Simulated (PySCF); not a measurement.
Homolysis of single bonds, series Al Cl-NH2. All species are isolated molecules in the gas phase. Strings in code marks are SMILES.

These are r2SCAN-D4/def2-TZVP (PySCF) values and carry that method's errors. 

| species | dipole moment (D) |
|---|---|
| whole molecule (`[Al]([Cl])([Cl])[Cl]`) | 0.00 |
| radical fragment (`[Cl]`) | 0.00 |
| whole molecule (`[NH2][Al]([Cl])[Cl]`) | 2.36 |
| radical fragment (`[NH2]`) | 1.95 |
| radical fragment (`[NH2][Al][NH2]`) | 0.87 |
| whole molecule (`[Al]([NH2])([NH2])[NH2]`) | 0.00 |
